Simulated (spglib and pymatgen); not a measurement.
This cell was written in a non-standard basis with a shifted origin.

```yaml
crystal:
  lattice:
    - [-4.40544, -5.97271, -3.05963]
    - [-1.47016, 0.87108, -10.71069]
    - [5.23709, 2.29916, 4.06575]
  atoms:
    - { symbol: Fe, position: [0.19361, 0.37552, 0.06992] }
    - { symbol: Fe, position: [0.93856, 0.62047, 0.11654] }
    - { symbol: Fe, position: [0.48607, 0.16798, 0.65484] }
    - { symbol: Fe, position: [0.48607, 0.66798, 0.47878] }
    - { symbol: Fe, position: [0.74112, 0.92303, 0.72166] }
    - { symbol: Fe, position: [0.19361, 0.87552, 0.89386] }
    - { symbol: Fe, position: [0.74112, 0.42303, 0.43216] }
    - { symbol: Fe, position: [0.93856, 0.12047, 0.82704] }
    - { symbol: Ge, position: [0.04868, 0.23059, 0.47091] }
    - { symbol: Ge, position: [0.04868, 0.73059, 0.91315] }
    - { symbol: Ge, position: [0.63100, 0.31291, 0.63555] }
    - { symbol: Ge, position: [0.63100, 0.81291, 0.07779] }
    - { symbol: Lu, position: [0.33984, 0.52175, 0.77435] }
    - { symbol: Lu, position: [0.33984, 0.02175, 0.77435] }
```

Problem. What is the symmetry of this crystal? Give space group, standard cell and sites.

Solution. Orthorhombic, point group mmm, Pearson symbol oP14; the primitive cell holds 14 atoms. Sites, in one of the equivalent choices of origin:

Space group Pnnm (No. 58); a = 7.0174 Å, b = 7.2936 Å, c = 3.8986 Å, α = β = γ = 90.00°

| atom | site | symmetry | x | y | z |
|---|---|---|---|---|---|
| Lu | 2b | ..2/m | 0.0000 | 0.0000 | 0.5000 |
| Fe | 4g | ..m | 0.3552 | 0.0987 | 0.0000 |
| Fe | 4g | ..m | 0.0880 | 0.3538 | 0.0000 |
| Ge | 4g | ..m | 0.7789 | 0.2088 | 0.0000 |

Coordinates from mp-1104267 of the Materials Project (computed, not measured). (spglib and pymatgen; tolerance 0.01 Å.)
